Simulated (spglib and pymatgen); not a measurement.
A powder of Cs$_{2}$OsBrClF$_{4}$ is tetragonal.

Simulated powder pattern, Cu Kα, λ = 1.54184 Å (kinematic, ideal powder, no thermal factors, no anomalous dispersion; the 18 strongest lines at most, above 1 %, up to 2θ = 90°):

```
2θ (°)  I/Imax (%)
------  ----------
15.85           83
24.46          100
26.79           76
29.28           22
32.02           23
33.17           29
34.86           58
41.39           18
41.64           21
44.50           33
46.15           14
48.66           27
50.13           18
55.20           27
55.40           15
56.54           24
66.96           13
72.45           20
```

Question: Assign Miller indices and find the cell.

Answer: Centring I, a = b = 7.2789 Å, c = 8.7264 Å, α = β = γ = 90.00°. Lines: 15.85° (101), 24.46° (200), 26.79° (112), 29.28° (211), 32.02° (202), 33.17° (103), 34.86° (220), 41.39° (004), 41.64° (213), 44.50° (312), 46.15° (321), 48.66° (204), 50.13° (400), 55.20° (224), 55.40° (323), 56.54° (420), 66.96° (404), 72.45° (424). The structure behind the pattern has space group I4mm (No. 107); the lines alone need not fix it.

Coordinates from mp-1229109 of the Materials Project (computed, not measured). Worked out with spglib and pymatgen to 0.01 Å.
